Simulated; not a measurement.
**Ga_P (site 1) in Al2GaP3O12 (C2): charge-transition levels and formation energies**

Aim: at which Fermi levels does Ga_P (site 1) in Al2GaP3O12 (C2) change its charge? The model is a cell of 72 host atoms with 1 P taken out and 1 Ga put in.

Calculated with an electronic-structure code; place-levels on PBEsol runs: charge-transition levels and formation energies with image-charge correction and potential alignment at the atomic sites.

**1. The structure**

The cell holds 72 atoms: 8 Al, 5 Ga, 11 P and 48 O. Cell: a = 9.916 Å, b = 9.916 Å, c = 11.035 Å, α = 90.6°, β = 90.6°, γ = 60.3°. It derives from Al2GaP3O12 (space group C2). Nearest the centre at fractional (0.498, 0.732, 0.333): Ga24 at 0.00 Å, O71 at 1.53 Å, O26 at 1.54 Å, O64 at 1.54 Å, O33 at 1.54 Å, Al19 at 3.10 Å, Ga21 at 3.10 Å, Ga57 at 3.11 Å.

Coordinates:

```xyz
72
Lattice="8.5754 -4.9779 -0.0427 8.5754 4.9779 -0.0427 -0.0839 0.0000 11.0343" Properties=species:S:1:pos:R:3 pbc="T T T"
Al    6.5830    1.1542    1.8145
Al    1.9086    1.1542    9.1771
Ga    4.2458    0.1649    5.4958
P     4.2877    0.1560   -0.0214
P     2.2619   -1.3238    7.3527
P     6.2296   -1.3238    3.6389
O     5.6028    1.2141    6.1144
O     6.7913   -0.4282    2.5223
O     4.7286   -0.7388    9.8798
O     2.8887    1.2141    4.8772
O     1.7002   -0.4282    8.4693
O     3.7629   -0.7388    1.1118
O     5.3988    1.0608    0.5290
O     6.7076   -0.2625    7.8694
O     4.8330   -0.8364    4.0824
O     3.0927    1.0608   10.4626
O     1.7840   -0.2625    3.1222
O     3.6585   -0.8364    6.9092
Al   10.8707    3.6432    1.7932
Al    6.1963    3.6432    9.1557
Ga    8.5335    2.6539    5.4744
P     8.5754    2.6450   -0.0427
P     6.5496    1.1652    7.3313
Ga   10.5174    1.1652    3.6175
O     9.8905    3.7031    6.0931
O    11.0791    2.0608    2.5010
O     9.0163    1.7502    9.8584
O     7.1764    3.7031    4.8558
O     5.9879    2.0608    8.4479
O     8.0506    1.7502    1.0905
O     9.6865    3.5498    0.5077
O    10.9953    2.2265    7.8480
O     9.1207    1.6526    4.0611
O     7.3804    3.5498   10.4412
O     6.0717    2.2265    3.1008
O     7.9463    1.6526    6.8878
Al   10.8707   -1.3348    1.7932
Al    6.1963   -1.3348    9.1557
Ga    8.5335   -2.3241    5.4744
P     8.5754   -2.3330   -0.0427
P     6.5496   -3.8128    7.3313
P    10.5174   -3.8128    3.6175
O     9.8905   -1.2749    6.0931
O    11.0791   -2.9172    2.5010
O     9.0163   -3.2278    9.8584
O     7.1764   -1.2749    4.8558
O     5.9879   -2.9172    8.4479
O     8.0506   -3.2278    1.0905
O     9.6865   -1.4282    0.5077
O    10.9953   -2.7515    7.8480
O     9.1207   -3.3253    4.0611
O     7.3804   -1.4282   10.4412
O     6.0717   -2.7515    3.1008
O     7.9463   -3.3253    6.8878
Al   15.1584    1.1542    1.7718
Al   10.4840    1.1542    9.1343
Ga   12.8212    0.1649    5.4531
P    12.8631    0.1560   -0.0641
P    10.8373   -1.3238    7.3100
P    14.8051   -1.3238    3.5962
O    14.1782    1.2141    6.0717
O    15.3668   -0.4282    2.4796
O    13.3041   -0.7388    9.8370
O    11.4641    1.2141    4.8345
O    10.2756   -0.4282    8.4265
O    12.3383   -0.7388    1.0691
O    13.9742    1.0608    0.4863
O    15.2830   -0.2625    7.8267
O    13.4084   -0.8364    4.0397
O    11.6681    1.0608   10.4198
O    10.3594   -0.2625    3.0795
O    12.2340   -0.8364    6.8664
```

Screening for the image-charge correction: ε∞ = (2.54, 2.50, 2.55), ε0 = (5.26, 4.93, 5.05), from a response run on this crystal (DFPT, PBEsol) at that run's own cell.

The cell's shortest repeat is 9.9 Å.

**2. The runs of each charge state**

Levels follow from differences of total energies between charge states, each relaxed by itself.

Each atom starts 0.05 Å or so off its site in a random direction. Forces are taken at one point at (¼, ¼, ¼). The cell holds 2 electrons more than the neutral one, with a uniform background that keeps it neutral on the whole.

The sampling was tested on the host first: at the k-points planned (1x1x1 shifted 0.25 0.25 0.25) its energy lies 0.000 eV an atom from the dense-mesh value, under the bound of 0.02 eV set for this test; that bounds the host's error, not the defect's.

One state's input; the others differ in charge, spin, start and seed, and in occupations where the table says so.

qm2.relax/input.yaml

```yaml
crystal:
  lattice:
    - [4.28770641, -2.488974, -0.021359]
    - [4.28770641, 2.488974, -0.021359]
    - [-0.08386766, 0.0, 11.03430385]
  atoms:
    - { symbol: Al, position: [0.53742837, 1.00115911, 0.16742231] }
    - { symbol: Al, position: [-0.00115911, 0.46257163, 0.83257769] }
    - { symbol: Ga, position: [0.46687149, 0.53312851, 0.5] }
    - { symbol: P, position: [0.46866256, 0.53133744, 0.0] }
    - { symbol: P, position: [0.53622095, 0.00436425, 0.66739529] }
    - { symbol: P, position: [0.99563575, 0.46377905, 0.33260471] }
    - { symbol: O, position: [0.41491108, 0.90269527, 0.55667821] }
    - { symbol: O, position: [0.88023829, 0.7082051, 0.2316637] }
    - { symbol: O, position: [0.70861373, 0.41177823, 0.89753616] }
    - { symbol: O, position: [0.09730473, 0.58508892, 0.44332179] }
    - { symbol: O, position: [0.2917949, 0.11976171, 0.7683363] }
    - { symbol: O, position: [0.58822177, 0.29138627, 0.10246384] }
    - { symbol: O, position: [0.41696096, 0.8431612, 0.05038338] }
    - { symbol: O, position: [0.84192302, 0.73646143, 0.71622935] }
    - { symbol: O, position: [0.73524119, 0.39921406, 0.37217115] }
    - { symbol: O, position: [0.1568388, 0.58303904, 0.94961662] }
    - { symbol: O, position: [0.26353857, 0.15807698, 0.28377065] }
    - { symbol: O, position: [0.60078595, 0.26475881, 0.62782885] }
  supercell: [2, 2, 1]
  defects: [{ substitution: { at: 23, symbol: Ga } }]
total_charge: -2
basis:
  ecutwfc: 420
  xc_grid: 2
hamiltonian:
  xc: pbesol
kpoints:
  mp_grid: { grid: [1, 1, 1], shift: [0.25, 0.25, 0.25] }
scf:
  occupations: { method: fixed }
  max_iter: 60
output:
  forces: true
  charged_corrections: { epsilon: [2.54, 2.5, 2.55], static_epsilon: [5.26, 4.93, 5.05] }
relax:
  f_tol: 0.02
  max_steps: 80
  random_displacement: { amplitude: 0.05, seed: 4864 }
checkpoint:
  write: "../qm2.relax.run"
  compress: false
  write_wavefunctions: true
  write_every: 100000
```

Run with:

```bash
$ dft run input.yaml --threads 4 --pin off --max-ram 7536MiB --backend cpu --events-out ev --progress --plain --runs-dir out
```

Defect states can disperse in a cell of this size, so the energy is taken again at a 2×2×2 shifted mesh, on the relaxed structure.

The run of this state that the levels use, under PBEsol:

qm2.point/input.yaml

```yaml
crystal:
  checkpoint: "../qm2.relax.run"
  host: checkpoint
total_charge: -2
basis:
  ecutwfc: 420
  xc_grid: 2
hamiltonian:
  xc: pbesol
kpoints:
  mp_grid: { grid: [2, 2, 2], shift: [0.5, 0.5, 0.5] }
scf:
  occupations: { method: fermi_dirac, width: 0.01 }
  max_iter: 60
output:
  forces: true
  eigenvalues: true
  charged_corrections:
    epsilon: [2.54, 2.5, 2.55]
    static_epsilon: [5.26, 4.93, 5.05]
    defect_position: [0.497818, 0.73189, 0.332605]
  eigenstates: { localisation: true }
  populations: true
checkpoint:
  read: "../qm2.relax.run"
  write: "../qm2.point.run"
  compress: false
  write_wavefunctions: false
  write_every: 100000
```

Relaxations under PBEsol at one point at (¼, ¼, ¼); times on 4 threads of Intel Xeon Platinum 8259CL at 2.50GHz (Skylake/Cascade Lake), shared host:

| charge | moment (μB) | occupations | outcome | steps | largest displacement against the far atoms (Å) | time |
| --- | --- | --- | --- | --- | --- | --- |
| −2 | 0 | fixed | converged | 10 | 0.55 | 2.5 min |
| −1 | 1 | fixed | converged | 12 | 0.51 | 8.4 min |
| 0 | 0 | fixed | not converged | 1 | - | 87 s |
| 0 | 0 | fermi-dirac | converged | 8 | 0.43 | 3.7 min |
| 0 | 2 | fixed | converged | 10 | 0.45 | 6.6 min |

Single points under PBEsol at a 2×2×2 shifted mesh; times on 4 threads of Intel Xeon Platinum 8259CL at 2.50GHz (Skylake/Cascade Lake), shared host:

| charge | moment (μB) | occupations | outcome | time |
| --- | --- | --- | --- | --- |
| −2 | 0 | fermi-dirac | converged | 76 s |
| −1 | 1 | fermi-dirac | converged | 3.2 min |
| 0 | 0 | fermi-dirac | converged | 2 min |
| 0 | 2 | fermi-dirac | converged | 2.9 min |

Distances (Å) from Ga24 to the nearest atoms after relaxation with PBEsol:

| charge | moment (μB) | 1. | 2. | 3. | 4. | 5. | 6. |
| --- | --- | --- | --- | --- | --- | --- | --- |
| −2 | 0 | O 1.81 | O 1.82 | O 1.84 | O 1.85 | Ga 3.04 | Al 3.06 |
| −1 | 1 | O 1.78 | O 1.81 | O 1.85 | O 1.86 | Ga 3.11 | Al 3.12 |
| 0 | 0 | O 1.80 | O 1.82 | O 1.83 | O 1.84 | Ga 3.17 | Al 3.19 |
| 0 | 2 | O 1.80 | O 1.81 | O 1.83 | O 1.84 | Ga 3.18 | Al 3.19 |

**3. Placing the levels, PBEsol**

A charged cell interacts with its images and the background, and its potential has another zero than the host's. place-levels removes the first by a point-charge model, screened by the static dielectric constant since the ions have relaxed around the charge, and the second by comparing potentials at atoms far from the defect.

The host is a run of the defect-free crystal in the same cutoffs, grids and k-points, so that basis and sampling errors cancel in part in the differences. The host is run in a cell of 18 atoms on a matching mesh. Its band edges are searched through the zone by a band path, so the gap is smaller than, or equal to, that on the mesh. Chemical potentials are energies per atom of P (black phosphorus) and Ga (alpha-Ga (Cmce)), run with the same functional and cutoff.

levels.point.yaml

```yaml
host:
  run: host.point.run
states: [qm2.point.run, qm1_M1.point.run, q0.point.run, q0_M2.point.run]
geometry_from:
  qm2.point.run: qm2.relax.run
  qm1_M1.point.run: qm1_M1.relax.run
  q0.point.run: q0.relax_smeared.run
  q0_M2.point.run: q0_M2.relax.run
  host.point.run: host.relax.run
chemical_potentials:
  P:
    energy: -740.035931
    dataset: <sha256 of the dataset>
  Ga:
    energy: -3743.200989
    dataset: "<sha256 of the dataset>"
epsilon: [2.54, 2.5, 2.55]
static_epsilon: [5.26, 4.93, 5.05]
vertical:
  - { from: qm2.point.run, to: qm2.point_neutral.run }
  - { from: qm1_M1.point.run, to: qm1_M1.point_neutral.run }
```

Run with:

```bash
$ dft place-levels levels.point.yaml -- --threads 4 --pin off --max-ram 7536MiB
```

Numbers of over 12 decimals in the logs are rounded to 6 here.

The program printed:

```text
[... repeated set-up lines and file paths are left out, and long positions are rounded to six places ...]
(0/-1) 0.864 eV above the valence edge, 4.242 eV under the conduction edge
(-1/-2) 2.207 eV above the valence edge, 2.900 eV under the conduction edge
formation energy of charge 0: +7.703 eV with the Fermi level at the valence edge
formation energy of charge -1: +8.567 eV with the Fermi level at the valence edge
formation energy of charge -2: +10.774 eV with the Fermi level at the valence edge
vertical -2 to 0: no energy, since no alignment is typed
  the change from vertical[0].from (qm2.point.run) to vertical[0].to (qm2.point_neutral.run): by its potential at epsilon [2.54, 2.5, 2.55] it stands at 0.503 0.732 0.326, with an rms radius of about 3.9 Å (2.2 1.9 2.6 Å across the planes of the cell's [...]
vertical -1 to 0: no energy, since no alignment is typed
  the change from vertical[1].from (qm1_M1.point.run) to vertical[1].to (qm1_M1.point_neutral.run): by its spins about the atoms it stands at 0.494 0.804 0.327, with an rms radius of about 2.3 Å (1.2 1.2 1.6 Å across the planes of the cell's vectors); [...]
  edges by pbesol, gap 5.107 eV; the host is sampled to repeats of 19.91 Å
  the defect's cells are sampled to repeats of 19.91 Å, like sampling
  charge 0: +0.000 eV for its dipole among its images, +0.000 omitted
  charge -1: -58020.4117 eV with its correction of +0.309 eV, at epsilon [5.26, 4.93, 5.05], aligned at sites: +0.0998 eV, mean over 33 atomic sites at or beyond 4.96 Å from the defect at [0.4978, 0.7319, 0.3326], with +0.010609 for the charge's moments and [...]
  charge -2: -58015.8286 eV with its correction of +1.313 eV, at epsilon [5.26, 4.93, 5.05], aligned at sites: +0.1614 eV, mean over 33 atomic sites at or beyond 4.96 Å from the defect at [0.4978, 0.7319, 0.3326], with +0.010471 for the charge's moments and [...]
  charge 0: states[2] (q0.point.run) stands 0.372 eV higher, with a moment of 0.00 μB against 2.00
  states[2] (q0.point.run): levels filled in part (TS 0.021 eV): its energy is of no whole electron's
  of states[3] (q0_M2.point.run): its displacements don't fall off away from the defect: farther atoms stand 0.075 Å off the host's places. [...]
  of states[1] (qm1_M1.point.run): its alignment with the host at atomic sites is doubtful: the mean over the far sites moves by -0.0999 eV from their farther parts to their nearer, more than 0.05 eV. [...]
  of states[0] (qm2.point.run): it parts from the run at its places by a charge that spreads by about 2.2 Å along one vector (1.5 Å or more is wide), by its potential at epsilon [2.54, 2.5, 2.55], taken for that of held ions (one typed too small widens it), [...]
  of states[2] (q0.point.run): its displacements don't fall off away from the defect: farther atoms stand 0.079 Å off the host's places. [...]
  of vertical[0].from (qm2.point.run): its displacements don't fall off away from the defect: farther atoms stand 0.087 Å off the host's places. [...]
  vertical[0].to (qm2.point_neutral.run): levels filled in part (TS 0.028 eV): its energy is of no whole electron's
  of vertical[0].to (qm2.point_neutral.run): its displacements don't fall off away from the defect: farther atoms stand 0.087 Å off the host's places. [...]
  of vertical[1].from (qm1_M1.point.run): its displacements don't fall off away from the defect: farther atoms stand 0.067 Å off the host's places. [...]
  vertical[1].to (qm1_M1.point_neutral.run): levels filled in part (TS 0.022 eV): its energy is of no whole electron's
  of vertical[1].to (qm1_M1.point_neutral.run): its displacements don't fall off away from the defect: farther atoms stand 0.067 Å off the host's places. [...]
```

It took 0.59 s on 4 threads of Intel Xeon Platinum 8259CL at 2.50GHz (Skylake/Cascade Lake), shared host.

Levels between the charges placed, in eV above the valence top:

|  | gap (eV) | (0/−1) | (−1/−2) |
| --- | --- | --- | --- |
| PBEsol | 5.11 | 0.86 | 2.21 |

Corrections by state:

| charge | moment (μB) | image terms and alignment (eV) | band filling (eV) | ε used | over the lowest of its charge, as the program ranks them, band filling apart (eV) |
| --- | --- | --- | --- | --- | --- |
| 0 | 2.0 | 0.000 | - | - | 0.000 |
| −1 | 1.0 | 0.309 | - | principal values (4.93, 5.05, 5.26) | 0.000 |
| −2 | 0.0 | 1.313 | - | principal values (4.93, 5.05, 5.26) | 0.000 |
| 0 | 0.0 | 0.000 | - | - | 0.372 |

The charged structures listed were also run neutral, and place-levels reads from each pair, by the potential or the spins, how wide the charge is by which they differ; that can be the carrier of either run.

| charge | rms radius (Å) | spread where it is widest against the cell (Å) | wide from (Å) | reading |
| --- | --- | --- | --- | --- |
| −1 | 2.3 | 1.63 | 1.91 | narrow |
| −2 | 3.9 | 2.18 | 1.49 | wide |

The neutral runs of these pairs need not share the spin of the lowest neutral state, and very wide values only mean spread over the cell.

From the program's caveats on the states, each cut to its opening words:

- charge 0 (2 μB): its displacements don't fall off away from the defect: farther atoms stand 0.075 Å off the host's places
- charge −1 (1 μB): its alignment with the host at atomic sites is doubtful: the mean over the far sites moves by -0.0999 eV from their farther parts to their nearer, more than [...]
- charge −1 (1 μB): its displacements don't fall off away from the defect: farther atoms stand 0.067 Å off the host's places
- charge −2: it parts from the run at its places by a charge that spreads by about 2.2 Å along one vector (1.5 Å or more is wide), by its potential at epsilon [2.54, 2.5, [...]
- charge −2: its alignment with the host at atomic sites is doubtful: the mean over the far sites moves by -0.1750 eV from their farther parts to their nearer, more than [...]
- charge −2: its displacements don't fall off away from the defect: farther atoms stand 0.087 Å off the host's places
- charge 0: its displacements don't fall off away from the defect: farther atoms stand 0.079 Å off the host's places

Chemical potentials of the elements' reference phases, run alike. Formation energies (elemental references), with the Fermi level at the valence top and at the conduction bottom (gap 5.11 eV):

| charge | at valence top (eV) | at conduction bottom (eV) | correction included (eV) |
| --- | --- | --- | --- |
| 0 | 7.70 | 7.70 | 0.00 |
| −1 | 8.57 | 3.46 | 0.31 |
| −2 | 10.77 | 0.56 | 1.31 |

(Fermi level (eV), lowest formation energy (eV)): (0.00, 7.70), (0.46, 7.70), (0.93, 7.64), (1.39, 7.18), (1.86, 6.71), (2.32, 6.14), (2.79, 5.20), (3.25, 4.27), (3.72, 3.34), (4.18, 2.42), (4.64, 1.49), (5.11, 0.56)

**4. A changed set-up**

The levels are placed again with one choice changed, to see how much they rest on it.

levels.try0.yaml is levels.point.yaml with these lines changed:

```diff
-epsilon: [2.54, 2.5, 2.55]
-static_epsilon: [5.26, 4.93, 5.05]
+epsilon: 500.0
+static_epsilon: 500.0
```

Run with:

```bash
$ dft place-levels levels.try0.yaml -- --threads 4 --pin off --max-ram 7536MiB
```

The program printed:

```text
(0/-1) 0.606 eV above the valence edge, 4.501 eV under the conduction edge
(-1/-2) 1.449 eV above the valence edge, 3.658 eV under the conduction edge
formation energy of charge 0: +7.703 eV with the Fermi level at the valence edge
formation energy of charge -1: +8.309 eV with the Fermi level at the valence edge
formation energy of charge -2: +9.758 eV with the Fermi level at the valence edge
vertical -2 to 0: no energy, since no alignment is typed
vertical -1 to 0: no energy, since no alignment is typed
  edges by pbesol, gap 5.107 eV; the host is sampled to repeats of 19.91 Å
[... the lines on each state left out ...]
```

Wall time 0.57 s (4 threads of Intel Xeon Platinum 8259CL at 2.50GHz (Skylake/Cascade Lake), shared host).

The change: a very large dielectric constant, which removes the point-charge term and changes the alignment.

Levels in eV above the valence top; the changed ones are not the defect's:

|  | gap (eV) | (0/−1) | (−1/−2) |
| --- | --- | --- | --- |
| changed | 5.11 | 0.61 | 1.45 |
| as set up | 5.11 | 0.86 | 2.21 |

The largest shift is 0.76 eV.

**5. What came out**

* gap of the host: 5.11 eV (PBEsol)
* level (0/minus 1): 0.86 eV above the valence top
* level (minus 1/minus 2): 2.21 eV above the valence top
* lowest of the charges placed, just above the valence top (0.02 eV): 0
* lowest of the charges placed, just below the conduction bottom (0.02 eV): −2
* lowest formation energy at mid-gap of the charges run, elemental references: 5.67 eV

What this shows: Of the charges placed (−2, −1 and 0), the lowest changes at 0.86 eV (0/−1) and 2.21 eV (−1/−2) above the valence top, in a gap of 5.11 eV. Charges above 0 and below −2 were not placed, so these runs say nothing of levels that involve them. States placed: 0 at 2 μB and 0 μB; −1 at 1 μB; −2 at 0 μB. Other spin states or structures, where not listed, weren't placed. The program doubts the alignment of potentials for at least one state, a sign that the cell is small. Keep in mind: PBEsol makes the gap too small and tends to spread out bound carriers; where a gas molecule sets a chemical potential or the host's formation energy, its binding is uncorrected.

[Logs are printed without paths, hosts, clocks, repeated set-up lines and the standing remarks that a program may print on its own settings, such as how far it seeks lower states.]

[Hosts, paths, dates, database ids (printed as entryN), source tags and the programs' standing remarks are cut or masked in the printed files.]

[Where a table of states has a column of steps, it counts the stored structures, which are thinned; the runs took as many ionic steps or more.]

[A defect's name tells the site on which it was built; relaxed atoms can leave that site.]

[For some hosts the program warned that the k-mesh of the response run may be too coarse for force constants and the static dielectric constant; such warnings are not shown here.]
